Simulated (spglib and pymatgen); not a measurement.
Here is the system:

```xyz
10
Lattice="-2.8371 2.8371 3.9868 2.8371 -2.8371 3.9868 2.8371 2.8371 -3.9868" Properties=species:S:1:pos:R:3 pbc="T T T"
Sr     0.0000     2.8371     1.9934
Sr     2.8371     0.0000     1.9934
Ti     0.0000     0.0000     3.9868
Mo     0.0000     0.0000     0.0000
O      1.2527     1.4998     3.9868
O      1.5844     1.3373     0.0000
O      1.3373     4.0897     0.0000
O      1.4998    -1.2527     3.9868
O      0.0000     0.0000     2.0141
O      0.0000     0.0000     5.9596
```

### Question
Find the space group, the conventional cell and the occupied Wyckoff positions.

### Answer
Tetragonal, point group 4/m, Pearson symbol tI20; the primitive cell holds 10 atoms. Sites, in one of the equivalent choices of origin:

Space group I4/m (No. 87); a = 5.6741 Å, b = 5.6741 Å, c = 7.9736 Å, α = 90.00°, β = 90.00°, γ = 90.00°

| atom | site | symmetry | x | y | z |
|---|---|---|---|---|---|
| Sr | 4d | -4.. | 0.0000 | 0.5000 | 0.2500 |
| Ti | 2b | 4/m.. | 0.0000 | 0.0000 | 0.5000 |
| Mo | 2a | 4/m.. | 0.0000 | 0.0000 | 0.0000 |
| O | 8h | m.. | 0.2792 | 0.2357 | 0.0000 |
| O | 4e | 4.. | 0.0000 | 0.0000 | 0.2526 |

The structure is the DFT-relaxed one (GGA, GGA+U or r2SCAN) of Materials Project entry mp-1078580. By spglib and pymatgen, symprec 0.01 Å.
